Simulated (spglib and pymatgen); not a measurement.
## Sr6Mg23 in Fm-3m

Space group Fm-3m (No. 225); a = b = c = 14.862 Å, α = β = γ = 90.00°

```tsv
atom	site	symmetry	x	y	z
Sr	24e	4m.m	0.0000	0.0000	0.2068
Mg	4b	m-3m	0.5000	0.5000	0.5000
Mg	24d	m.mm	0.0000	0.2500	0.2500
Mg	32f	.3m	0.3778	0.3778	0.3778
Mg	32f	.3m	0.1745	0.1745	0.1745
```

### Question
Decompose the zone-centre vibrations into irreducible representations and say which are IR or Raman active.

### Answer
Point group m-3m, 29 atoms in the primitive cell, 87 modes. Γ = 3A1g + 3Eg + 3T1g + 5T2g + 3A2u + 3Eu + 10T1u + 5T2u. Acoustic: T1u. IR active: 9T1u. Raman active: 3A1g + 3Eg + 5T2g. Silent: 3T1g + 3A2u + 3Eu + 5T2u. (Labels as in phonopy's character tables, standard setting.)

The structure is the DFT-relaxed one (GGA, GGA+U or r2SCAN) of Materials Project entry mp-30782. Analysis: spglib and pymatgen, 0.01 Å.
